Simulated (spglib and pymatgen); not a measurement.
# K(TeMo)3 in P6₃/m

Space group P6₃/m (No. 176); a = b = 9.826 Å, c = 4.602 Å, α = β = 90.00°, γ = 120.00°

| atom | site | symmetry | x | y | z |
|---|---|---|---|---|---|
| K | 2c | -6.. | 0.3333 | 0.6667 | 0.2500 |
| Te | 6h | m.. | 0.3585 | 0.0599 | 0.2500 |
| Mo | 6h | m.. | 0.1391 | 0.1675 | 0.2500 |

Expand the sites to the full conventional cell.

14 atoms, in fractional coordinates:

```
atom       x       y       z
----  ------  ------  ------
K     0.3333  0.6667  0.2500
K     0.6667  0.3333  0.7500
Te    0.0599  0.7014  0.7500
Te    0.2986  0.3585  0.7500
Te    0.3585  0.0599  0.2500
Te    0.6415  0.9401  0.7500
Te    0.7014  0.6415  0.2500
Te    0.9401  0.2986  0.2500
Mo    0.0284  0.8609  0.2500
Mo    0.1391  0.1675  0.2500
Mo    0.1675  0.0284  0.7500
Mo    0.8325  0.9716  0.2500
Mo    0.8609  0.8325  0.7500
Mo    0.9716  0.1391  0.7500
```

The structure is the DFT-relaxed one (GGA, GGA+U or r2SCAN) of Materials Project entry mp-1103956. Worked out with spglib and pymatgen to 0.01 Å.
